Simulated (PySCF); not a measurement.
Gas-phase reaction: 3 SnH₄ + SnF₃ + F = 4 SnH₃F

Method: PySCF energies plus ideal-gas RRHO corrections (1 bar). † marks an energy on the PBE0/def2-TZVP geometry and frequencies. MP2 and CCSD(T) freeze the core. Open shells (unrestricted): SnF₃ (multiplicity 2), F (multiplicity 2); the rest are closed-shell singlets. Spin-orbit splitting is ignored; it lowers the true energy and changes the entropy of F. Sn: scalar-relativistic def2 core potential, no spin-orbit coupling. SnF₃, SnH₃F: computed as isolated molecules; such fragments, hydroxides, amides, oligomers or adducts are transient or little studied in the gas. MP2 isn't extrapolated to the basis-set limit. CCSD(T) isn't extrapolated to the basis-set limit.

| level | ΔH°(298 K), kJ |
|---|---|
| BLYP/def2-TZVP† | ? |
| CCSD(T)/def2-SVP† | -432 |
| M06-2X/def2-TZVP† | ? |
| MP2/def2-SVP† | ? |
| PBE0/def2-QZVP† | ? |
| PBE0/def2-SVP† | -435 |
| LDA/def2-TZVP† | -535 |
| ωB97M-V/def2-TZVP† | -470 |

**Question.** Complete the blanks.

**Answer.** 
- BLYP/def2-TZVP†, ΔH°(298 K), kJ: -456
- M06-2X/def2-TZVP†, ΔH°(298 K), kJ: -494
- MP2/def2-SVP†, ΔH°(298 K), kJ: -460
- PBE0/def2-QZVP†, ΔH°(298 K), kJ: -459
